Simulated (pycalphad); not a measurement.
Source of the numbers: pycalphad with the COST 507 light-alloy database (1999); pressure 1 atm. The database dates from 1999; later assessments differ in places, in temperatures and in the compounds included. Phase fractions are per mole of atoms.

Compare equilibrium and Scheil-Gulliver solidification of Al-3.603Zn-28.99Sn (wt.%).

Both start at the liquidus, 886 K. In full equilibrium the last liquid goes at 488 K (range 398 K), and at 480 K the alloy holds FCC_A1 + BCT_A5. With no diffusion in the solid (Scheil-Gulliver, steps of 2 K) the liquid lasts to an invariant point at 471 K (range 415 K), where the last 0.08 of it freezes; the solid then holds FCC_A1 0.90, BCT_A5 0.09, HCP_ZN 0.01.

```csv
"last step ahead of the change, T (K)",liquid left there,liquid composition there (wt.%),solids forming below it
886,1.00,"3.6 Zn, 29.0 Sn",FCC_A1
476,0.10,"6.2 Zn, 93.5 Sn",BCT_A5 + FCC_A1
471,0.08,"7.9 Zn, 91.8 Sn",BCT_A5 + FCC_A1 + HCP_ZN
```
Solids once formed stay as they are in this model, so peritectic reactions do not proceed; the changes are located to one step.

FCC_A1 is fcc; HCP_ZN is hcp (Zn); BCT_A5 is bct (Sn).
